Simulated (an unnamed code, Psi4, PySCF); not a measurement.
HNa, singlet, at a GFN2-xTB geometry (such geometries of metal compounds can be far from the true shape). Base run: PySCF with B3LYP/cc-pVDZ.

Geometry (Å):
```xyz
2

Na     0.0000     0.0000    -0.1303
H      0.0000     0.0000     1.4338
```
All else is at PySCF's defaults.

The same geometry, method and basis name were run in the unnamed code and Psi4 and PySCF, at each program's defaults and at the settings that a row names. The base is PySCF at its defaults. Differences at the defaults can come from grids, fitting, cores and function types together.

```csv
code and settings,ΔE vs base (mEh),basis functions,E (Eh),SCF cycles,dipole (D)
"PySCF, defaults (exact integrals, its default grid, spherical functions)",0.000,23,-162.84995,7,5.37
"Psi4, defaults (density fitting with its default set, its default grid, spherical functions)",-0.008,23,-162.84996,7,5.38
"unnamed code, defaults (factorised integrals, its default grid, spherical functions)",0.009,23,-162.84995,-,-
"PySCF, density fitting with def2-universal-jkfit",-0.038,23,-162.84999,7,5.37
"PySCF, fine grid",0.001,23,-162.84995,7,5.37
"Psi4, exact integrals, spherical functions, fine grid",0.008,23,-162.84995,8,5.38
"unnamed code, high accuracy",0.008,23,-162.84995,-,-
```
